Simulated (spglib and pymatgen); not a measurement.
## K3LuSi2O7: a form to analyse

An unreduced description of a crystal follows.

```cif
data_K6Lu2O14Si4
_chemical_formula_sum 'K6 Lu2 O14 Si4'
_space_group_name_H-M_alt 'P 1'
_space_group_IT_number 1
_cell_length_a 5.76516
_cell_length_b 5.76516
_cell_length_c 15.19999
_cell_angle_alpha 79.068
_cell_angle_beta 100.932
_cell_angle_gamma 60.000
loop_
_space_group_symop_operation_xyz
  'x, y, z'
loop_
_atom_site_label
_atom_site_type_symbol
_atom_site_fract_x
_atom_site_fract_y
_atom_site_fract_z
_atom_site_occupancy
K1 K 0.99861 0.59528 0.75129 1
K2 K 0.48204 0.44519 0.56805 1
K3 K 0.16528 0.76195 0.25129 1
K4 K 0.49033 0.77024 0.90967 1
K5 K 0.99033 0.27024 0.40967 1
K6 K 0.31537 0.27852 0.06805 1
Lu1 Lu 0.74033 0.52024 0.15967 1
Lu2 Lu 0.24033 0.02024 0.65967 1
O1 O 0.98018 0.10293 0.75444 1
O2 O 0.51256 0.57055 0.75444 1
O3 O 0.65764 0.24801 0.25444 1
O4 O 0.19002 0.24801 0.25444 1
O5 O 0.50048 0.93755 0.56490 1
O6 O 0.29064 0.79247 0.06490 1
O7 O 0.82302 0.79247 0.06490 1
O8 O 0.82302 0.26009 0.06490 1
O9 O 0.96810 0.46993 0.56490 1
O10 O 0.51256 0.10293 0.75444 1
O11 O 0.65699 0.93690 0.40967 1
O12 O 0.96810 0.93755 0.56490 1
O13 O 0.65764 0.78039 0.25444 1
O14 O 0.82366 0.10357 0.90967 1
Si1 Si 0.77574 0.81815 0.52842 1
Si2 Si 0.53824 0.05565 0.29092 1
Si3 Si 0.70491 0.22232 0.79092 1
Si4 Si 0.94241 0.98482 0.02842 1
```

Q: Determine the space group and list the independent atoms.

A: Hexagonal, point group 6/mmm, Pearson symbol hP26; the primitive cell holds 26 atoms. Sites, in one of the equivalent choices of origin:

Space group P6₃/mmc (No. 194); a = 5.7652 Å, b = 5.7652 Å, c = 14.0642 Å, α = 90.00°, β = 90.00°, γ = 120.00°

```json
[
 {"atom": "K", "site": "4f", "symmetry": "3m.", "x": "0.3333", "y": "0.6667", "z": "0.0916"},
 {"atom": "K", "site": "2b", "symmetry": "-6m2", "x": "0.0000", "y": "0.0000", "z": "0.2500"},
 {"atom": "Lu", "site": "2a", "symmetry": "-3m.", "x": "0.0000", "y": "0.0000", "z": "0.0000"},
 {"atom": "Si", "site": "4f", "symmetry": "3m.", "x": "0.6667", "y": "0.3333", "z": "0.1312"},
 {"atom": "O", "site": "12k", "symmetry": ".m.", "x": "0.3549", "y": "0.1775", "z": "0.0948"},
 {"atom": "O", "site": "2d", "symmetry": "-6m2", "x": "0.6667", "y": "0.3333", "z": "0.2500"}
]
```

The structure is the DFT-relaxed one (GGA, GGA+U or r2SCAN) of Materials Project entry mp-557543. Analysis: spglib and pymatgen, 0.01 Å.
